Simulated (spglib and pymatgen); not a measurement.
Space group I4/mmm (No. 139); a = b = 4.077 Å, c = 15.682 Å, α = β = γ = 90.00°

```csv
atom,site,symmetry,x,y,z
Sm,4e,4mm,0.0000,0.0000,0.3257
Ti,4c,mmm.,0.0000,0.5000,0.0000
Ge,4e,4mm,0.0000,0.0000,0.1192
```

Question: Expand the sites to the full conventional cell.

Answer: 12 atoms, in fractional coordinates:

```csv
atom,x,y,z
Sm,0.0000,0.0000,0.3257
Sm,0.0000,0.0000,0.6743
Sm,0.5000,0.5000,0.1743
Sm,0.5000,0.5000,0.8257
Ti,0.0000,0.5000,0.0000
Ti,0.0000,0.5000,0.5000
Ti,0.5000,0.0000,0.0000
Ti,0.5000,0.0000,0.5000
Ge,0.0000,0.0000,0.1192
Ge,0.0000,0.0000,0.8808
Ge,0.5000,0.5000,0.3808
Ge,0.5000,0.5000,0.6192
```

The structure is the DFT-relaxed one (GGA, GGA+U or r2SCAN) of Materials Project entry mp-10454. Worked out with spglib and pymatgen to 0.01 Å.
